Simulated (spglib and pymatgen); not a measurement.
Space group P6₃/mmc (No. 194); a = 4.138 Å, b = 4.138 Å, c = 5.023 Å, α = 90.00°, β = 90.00°, γ = 120.00°

```tsv
atom	site	symmetry	x	y	z
Cu	2a	-3m.	0.0000	0.0000	0.0000
Sn	2c	-6m2	0.3333	0.6667	0.2500
```

Question: Decompose the zone-centre vibrations into irreducible representations and say which are IR or Raman active.

Answer: Point group 6/mmm, 4 atoms in the primitive cell, 12 modes. Γ = B1g + E2g + 2A2u + B2u + 2E1u + E2u. Acoustic: A2u + E1u. IR active: A2u + E1u. Raman active: E2g. Silent: B1g + B2u + E2u. (Labels as in phonopy's character tables, standard setting.)

The structure is the DFT-relaxed one (GGA, GGA+U or r2SCAN) of Materials Project entry mp-10598. Worked out with spglib and pymatgen to 0.01 Å.
